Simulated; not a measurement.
# O vacancy (charge +2) in CeO2: levels by PBEsol and G0W0, part 2 of 3

Where do the states of O vacancy (charge +2) in CeO2 lie, and how far does G0W0 move them?

PBEsol, HSE06, G0W0 and BSE in a supercell, plane waves, PAW. Known limits of the many-body steps: not at the basis limit; f levels unsure; charged cell, levels uncorrected; exciton meets its images; no spin polarisation; f levels unsure; no spin-orbit coupling; coarse k mesh; bindings not settled in the k mesh.

So far. Step 3 (The perfect supercell: G0W0): The gap on the mesh goes from 1.95 eV to 3.69 eV, a correction of +1.73 eV. The program marks an edge row as in doubt. Between the two edge states, bare exchange in place of the xc potential would open the gap by 17.07 eV, and correlation takes back 15.34 eV. Step 4 (The perfect supercell: HSE06): The gap stands +1.64 eV against PBEsol.

In doubt: one-shot GW on d or f shells is unsure (step 7), so the values of those runs are not to be relied on.

### Step 7. The defect cell: G0W0, 2×2×2 mesh, 376 empty bands, screening to 90 eV, PAW set soft_1 files

This step: G0W0 on PBEsol, plane waves, PAW; PAW set soft_1.

Input file input.yaml:

```yaml
crystal:
  lattice:
    - [0.0, 5.4073, 5.4073]
    - [5.4073, 0.0, 5.4073]
    - [5.4073, 5.4073, 0.0]
  atoms:
    - { symbol: Ce, position: [-0.0047714713, -0.0047714713, -0.0047714713] }
    - { symbol: Ce, position: [-0.0047714713, -0.0047714713, 0.514314414] }
    - { symbol: Ce, position: [-0.0047714713, 0.514314414, -0.0047714713] }
    - { symbol: Ce, position: [0.0038291239, 0.4987236254, 0.4987236254] }
    - { symbol: Ce, position: [0.514314414, -0.0047714713, -0.0047714713] }
    - { symbol: Ce, position: [0.4987236254, 0.0038291239, 0.4987236254] }
    - { symbol: Ce, position: [0.4987236254, 0.4987236254, 0.0038291239] }
    - { symbol: Ce, position: [0.4987236254, 0.4987236254, 0.4987236254] }
    - { symbol: O, position: [0.124670046, 0.124670046, 0.625329954] }
    - { symbol: O, position: [0.124670046, 0.625329954, 0.124670046] }
    - { symbol: O, position: [0.124670046, 0.625329954, 0.625329954] }
    - { symbol: O, position: [0.625329954, 0.124670046, 0.124670046] }
    - { symbol: O, position: [0.625329954, 0.124670046, 0.625329954] }
    - { symbol: O, position: [0.625329954, 0.625329954, 0.124670046] }
    - { symbol: O, position: [0.625, 0.625, 0.625] }
    - { symbol: O, position: [0.375, 0.375, 0.375] }
    - { symbol: O, position: [0.3596025886, 0.3596025886, 0.8903974114] }
    - { symbol: O, position: [0.3596025886, 0.8903974114, 0.3596025886] }
    - { symbol: O, position: [0.3596025886, 0.8903974114, 0.8903974114] }
    - { symbol: O, position: [0.8903974114, 0.3596025886, 0.3596025886] }
    - { symbol: O, position: [0.8903974114, 0.3596025886, 0.8903974114] }
    - { symbol: O, position: [0.8903974114, 0.8903974114, 0.3596025886] }
    - { symbol: O, position: [0.875, 0.875, 0.875] }
total_charge: 2
kpoints:
  mp_grid: { grid: [2, 2, 2] }
hamiltonian:
  xc: pbesol
  pseudopotentials: { kind: paw, paw: { folder: soft_1 }, xc_functional: pbe }
scf:
  occupations: { method: fixed }
gw:
  n_empty_bands: 376
  ecut_chi: 90.0
  qp_bands: [v5, c5]
  screening: { model: contour_deformation }
```

The run is started by

```sh
dft run input.yaml --threads 8 --pin off --max-ram 17510MiB --backend cpu --events-out ev --progress --plain --runs-dir out
```

Numbers of over 12 decimals in the logs are rounded to 6 here.

Log:

```text
[...]
Crystal: 23 atoms, lattice volume = 316.207 Å³
Basis set: ecut = 420 eV, 6183 PW (Γ)
Bands: 115, of which v1, the nominal top of the filled ones, is band 92 counted from 1 (91 counted from 0)
Symmetry: 24 space group operations
[...]
k-points: 3 of 8
[...]
SCF iter   1: F=—  HF=-60361.600809 eV  |F-HF|=—  |Δ(HF+E_count)|=         —  Δρ=5.01e-2  dr2=8.05e0  ethr=3.10e-3  ⟨swp⟩=3.0  Hψ=1304  notcnv=0  defer=5
[...]
SCF iter  15: F=-60359.878852 eV  HF=-60359.878852 eV  |F-HF|=8.23e-9  |Δ(HF+E_count)|=   4.32e-8  Δρ=3.00e-6  dr2=2.77e-8  ethr=5.43e-11  ⟨swp⟩=11.0  Hψ=1659  notcnv=0
SCF 1 converged in 15 iterations: F = -60359.878852 eV  dr2 = 2.77e-8
[...]
G₀W₀ screening: q 1/3
[... further progress lines ...]
[...]
SCF converged after 15 iterations
Free energy (F): -60359.878852 eV
[...]
Internal energy: -60359.878852 eV  (E = F + TS)
E sigma→0 (E₀):  -60359.878852 eV
Fermi energy:    10.431591 eV
[...]
--- Band table (eV) ---
  k-point 0: bands = [... 88 lower, 9.8380, 9.8907, 9.8907, 9.8907, 12.2846, 12.2846, 12.2846, 12.2905, ... 19 higher]
  k-point 1: bands = [... 88 lower, 10.0177, 10.0282, 10.2558, 10.2558, 12.3142, 12.3142, 12.3527, 12.3878, ... 19 higher]
  k-point 2: bands = [... 88 lower, 10.1425, 10.3349, 10.4316, 10.4316, 12.3484, 12.3484, 12.3540, 12.3556, ... 19 higher]
[...]
0    88      9.8380   -25.6605     4.1198   -21.9535  0.6791    10.2461    10.2509  root
     0    89      9.8380   -25.6605     4.1198   -21.9535  0.6791    10.2461    10.2509  root
     0    90      9.8907   -26.4225     3.6066   -23.4469  0.6728    10.5119    10.5216  root
     0    91      9.8907   -26.4225     3.6066   -23.4469  0.6728    10.5119    10.5216  root
     0    92      9.8907   -26.4225     3.6066   -23.4469  0.6728    10.5119    10.5216  root
     0    93     12.2846   -23.2868   -11.6447   -37.0769  0.5680    14.8119    14.4300  root ?
     0    94     12.2846   -23.2868   -11.6447   -37.0769  0.5680    14.8119    14.4300  root ?
     0    95     12.2846   -23.2868   -11.6447   -37.0769  0.5680    14.8119    14.4300  root ?
     0    96     12.2905   -23.1200   -12.1995   -37.4830  0.5616    14.8687    14.4539  root ?
     0    97     12.2905   -23.1200   -12.1995   -37.4830  0.5616    14.8687    14.4539  root ?
     1    88     10.0177   -25.6886     4.2644   -21.7835  0.6864    10.3737    10.3771  root
     1    89     10.0177   -25.6886     4.2644   -21.7835  0.6864    10.3737    10.3771  root
     1    90     10.0282   -25.5512     4.5121   -21.3009  0.6937    10.2882    10.2900  root
     1    91     10.2558   -25.8469     4.3523   -21.8341  0.6913    10.5924    10.5953  root
     1    92     10.2558   -25.8469     4.3523   -21.8341  0.6913    10.5924    10.5953  root
     1    93     12.3142   -23.3185   -11.9348   -37.3821  0.5617    14.8369    14.4430  root ?
     1    94     12.3142   -23.3185   -11.9348   -37.3821  0.5617    14.8369    14.4430  root ?
     1    95     12.3527   -23.4166   -11.8260   -37.3528  0.5613    14.8491    14.4629  root ?
     1    96     12.3878   -23.3953   -12.0227   -37.5547  0.5590    14.9126    14.5245  root ?
     1    97     12.3878   -23.3953   -12.0227   -37.5547  0.5590    14.9126    14.5245  root ?
     2    88     10.1425   -26.1783     3.6596   -23.0671  0.6829    10.6843    10.6909  root
     2    89     10.1425   -26.1783     3.6596   -23.0671  0.6829    10.6843    10.6909  root
     2    90     10.3349   -26.1782     3.8878   -22.7485  0.6937    10.7886    10.7929  root
     2    91     10.4316   -26.2736     3.8169   -22.9589  0.6872    10.9285    10.9339  root
     2    92     10.4316   -26.2736     3.8169   -22.9589  0.6872    10.9285    10.9339  root
     2    93     12.3484   -23.2071   -11.7785   -37.1050  0.5635    14.8453    14.4679  root ?
     2    94     12.3484   -23.2071   -11.7785   -37.1050  0.5635    14.8453    14.4679  root ?
     2    95     12.3540   -23.5047   -12.1167   -37.7484  0.5570    14.8799    14.4810  root ?
     2    96     12.3556   -23.4949   -12.1298   -37.7491  0.5569    14.8802    14.4801  root ?
     2    97     12.3952   -21.8704   -11.3820   -35.3487  0.5785    14.8515    14.4917  root ?
```

The job ended after 39 s (8 threads of Arm Neoverse V2, shared host; peak memory 2.2 GiB).

Numbers from this step:

| Property | Result |
| --- | --- |
| bands summed | 468 |
| RPA ε∞ on this mesh (eigenvalues) | 7.600, 7.600, 7.600 |
| plane waves in the screening matrix | 609 |
| q-points in the mesh | 8 |
| G0W0, highest filled to lowest empty level | 3.496 eV |
| k of the highest filled level | 0, -0.5, -0.5 |
| k of the lowest empty level | 0, 0, 0 |
| the same at the start | 1.853 eV |
| Z of the highest filled level | 0.6872 |
| Z of the lowest empty level | 0.5680 |
| least direct G0W0 gap on the computed points | 3.534 eV |

The gap on the mesh goes from 1.85 eV to 3.50 eV, a correction of +1.64 eV. The program marks an edge row as in doubt. Between the two edge states, bare exchange in place of the xc potential would open the gap by 17.10 eV, and correlation takes back 15.46 eV.

Limits: finite bands, cutoff and mesh; f levels unsure; charged cell, levels uncorrected; no spin polarisation; f levels unsure; no spin-orbit coupling; coarse k mesh. v1 is the top filled band, c1 the lowest empty one. Levels before and after the correction, in eV, zero at the valence-band top of each column:

|  | conduction bottom | valence top |
| --- | --- | --- |
| Kohn-Sham | 1.85 | 0.00 |
| G0W0 | 3.50 | 0.00 |

```
                         level  occupation  energy (eV)
Kohn-Sham              Γ v3-v1           2       -0.541
Kohn-Sham              Γ c1-c3           0        1.853
Kohn-Sham     (0 -0.5 -0.5) v3           2       -0.097
Kohn-Sham  (0 -0.5 -0.5) v2-v1           2        0.000
Kohn-Sham  (0 -0.5 -0.5) c1-c2           0        1.917
Kohn-Sham     (0 -0.5 -0.5) c3           0        1.922
     G0W0              Γ v3-v1           2       -0.412
     G0W0              Γ c1-c3           0        3.496
     G0W0     (0 -0.5 -0.5) v3           2       -0.141
     G0W0  (0 -0.5 -0.5) v2-v1           2        0.000
     G0W0  (0 -0.5 -0.5) c1-c2           0        3.534
     G0W0     (0 -0.5 -0.5) c3           0        3.547
```

### Step 8. The defect cell: HSE06

This step: DFT, HSE06, plane waves, PAW; PAW set soft_1.

input.yaml, as its differences from that of step 7:

```diff
@@ -33,10 +33,8 @@
 hamiltonian:
-  xc: pbesol
-  pseudopotentials: { kind: paw, paw: { folder: soft_1 }, xc_functional: pbe }
+  xc: hse06
+  pseudopotentials: { kind: paw, paw: { folder: soft_1 } }
 scf:
   occupations: { method: fixed }
-gw:
-  n_empty_bands: 376
-  ecut_chi: 90.0
-  qp_bands: [v5, c5]
-  screening: { model: contour_deformation }
+  n_extra_bands: 7
+output:
+  eigenvalues: true
```

Log:

```text
[...]
Crystal: 23 atoms, lattice volume = 316.207 Å³
Basis set: ecut = 420 eV, 6183 PW (Γ)
Bands: 99, of which v1, the nominal top of the filled ones, is band 92 counted from 1 (91 counted from 0)
Symmetry: 24 space group operations
[...]
k-points: 3 of 8
[...]
SCF iter   1: F=—  HF=-61183.866047 eV  |F-HF|=—  |Δ(HF+E_count)|=         —  Δρ=4.96e-2  dr2=8.28e0  ethr=1.00e-1  ⟨swp⟩=3.0  Hψ=975  notcnv=0
[...]
SCF iter  14: F=-61185.020952 eV  HF=-61185.021159 eV  |F-HF|=2.07e-4  |Δ(HF+E_count)|=   5.07e-6  Δρ=2.36e-4  dr2=2.13e-4  ethr=2.31e-7  ⟨swp⟩=8.3  Hψ=937  notcnv=0  defer=3
SCF 1 stopped early in 14 iterations: F = -61185.020952 eV  dr2 = 2.13e-4
[...]
Frozen-core exchange: fock
SCF iter   1: F=—  HF=-61211.272036 eV  |F-HF|=—  |Δ(HF+E_count)|=         —  Δρ=5.02e-2  dr2=1.14e1  ethr=1.16e-6  ⟨swp⟩=18.3  Hψ=2544  notcnv=0
[...]
SCF iter  12: F=-61208.517479 eV  HF=-61208.517517 eV  |F-HF|=3.81e-5  |Δ(HF+E_count)|=   3.71e-4  Δρ=1.06e-4  dr2=4.48e-5  ethr=1.36e-7  ⟨swp⟩=5.0  Hψ=1180  notcnv=0
SCF 2 stopped early in 12 iterations: F = -61208.517479 eV  dr2 = 4.48e-5
[...]
hybrid outer 1: dexx = +4.871e-1 eV, tail = 1.15e-3 eV
[...]
Frozen-core exchange: fock
SCF iter   1: F=—  HF=-61208.516579 eV  |F-HF|=—  |Δ(HF+E_count)|=         —  Δρ=3.00e-4  dr2=2.73e-4  ethr=3.11e-6  ⟨swp⟩=7.3  Hψ=755  notcnv=0
[...]
SCF iter   8: F=-61208.516621 eV  HF=-61208.516621 eV  |F-HF|=1.66e-8  |Δ(HF+E_count)|=   9.92e-9  Δρ=2.54e-6  dr2=3.44e-8  ethr=1.27e-11  ⟨swp⟩=5.7  Hψ=1765  notcnv=0
[...]
SCF 3 converged in 8 iterations: F = -61208.516621 eV  dr2 = 3.44e-8
[...]
Free energy (F): -61208.516625 eV
Frozen-core exchange: fock
[...]
Internal energy: -61208.516625 eV  (E = F + TS)
E sigma→0 (E₀):  -61208.516625 eV
Fermi energy:    9.814982 eV
[...]
--- Band table (eV) ---
  k-point 0: bands = [... 88 lower, 9.1565, 9.2626, 9.2626, 9.2626, 13.2817, 13.2817, 13.2817, 13.3064, ... 3 higher]
  k-point 1: bands = [... 88 lower, 9.3334, 9.3334, 9.5865, 9.5865, 13.3372, 13.3372, 13.3597, 13.4421, ... 3 higher]
  k-point 2: bands = [... 88 lower, 9.5201, 9.6927, 9.8150, 9.8150, 13.3667, 13.3667, 13.3991, 13.4046, ... 3 higher]
```

Run time: 31 s. Hardware: 8 threads; peak memory 2.8 GiB.

Numbers from this step:

- highest filled to lowest empty level: 3.467 eV
- highest filled level at: k = (0.000, -0.500, -0.500)
- lowest empty level at: k = Γ
- least direct gap: 3.552 eV
- exact-exchange fraction: 0.25

The gap stands +1.61 eV against PBEsol.

(Continued in part 3 of 3.)

[Paths, hosts, dates, memory and timing lines, banners, echoed tables and standing remarks are left out of the program output.]

[Logs are printed without paths, hosts, clocks, repeated set-up lines and the standing remarks that a program may print on its own settings, such as how far it seeks lower states.]

[Runs of the session that timed out or met a known fault of the program may be left out.]

[Cells called generated may have been cut or substituted from an entry of the Crystallography Open Database or the Materials Project.]

[Hosts, paths, dates, database ids (printed as entryN), source tags and the programs' standing remarks are cut or masked in the printed files.]
